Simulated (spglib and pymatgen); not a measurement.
# HfPt3 structure problem

Given:

```cif
data_Hf4Pt12
_chemical_formula_sum 'Hf4 Pt12'
_space_group_name_H-M_alt 'P 1'
_space_group_IT_number 1
_cell_length_a 5.66296
_cell_length_b 5.66296
_cell_length_c 9.25237
_cell_angle_alpha 90.000
_cell_angle_beta 90.000
_cell_angle_gamma 120.000
loop_
_space_group_symop_operation_xyz
  'x, y, z'
loop_
_atom_site_label
_atom_site_type_symbol
_atom_site_fract_x
_atom_site_fract_y
_atom_site_fract_z
_atom_site_occupancy
Hf1 Hf 0.00000 0.00000 0.00000 1
Hf2 Hf 0.00000 0.00000 0.50000 1
Hf3 Hf 0.33333 0.66667 0.25000 1
Hf4 Hf 0.66667 0.33333 0.75000 1
Pt1 Pt 0.50000 0.00000 0.00000 1
Pt2 Pt 0.50000 0.50000 0.50000 1
Pt3 Pt 0.00000 0.50000 0.00000 1
Pt4 Pt 0.50000 0.00000 0.50000 1
Pt5 Pt 0.50000 0.50000 0.00000 1
Pt6 Pt 0.00000 0.50000 0.50000 1
Pt7 Pt 0.83062 0.66124 0.25000 1
Pt8 Pt 0.16938 0.33876 0.75000 1
Pt9 Pt 0.16938 0.83062 0.75000 1
Pt10 Pt 0.83062 0.16938 0.25000 1
Pt11 Pt 0.33876 0.16938 0.25000 1
Pt12 Pt 0.66124 0.83062 0.75000 1
```

**Question.** Find the space group, the conventional cell and the occupied Wyckoff positions.

**Answer.** Hexagonal, point group 6/mmm, Pearson symbol hP16; the primitive cell holds 16 atoms. Sites, in one of the equivalent choices of origin:

Space group P6₃/mmc (No. 194); a = 5.6630 Å, b = 5.6630 Å, c = 9.2524 Å, α = 90.00°, β = 90.00°, γ = 120.00°

```
atom  site  symmetry       x       y       z
----  ----  --------  ------  ------  ------
Hf      2a      -3m.  0.0000  0.0000  0.0000
Hf      2c      -6m2  0.3333  0.6667  0.2500
Pt      6g     .2/m.  0.5000  0.5000  0.5000
Pt      6h       mm2  0.3388  0.1694  0.2500
```

Structure: Materials Project mp-11456, relaxed with DFT. (spglib and pymatgen; tolerance 0.01 Å.)
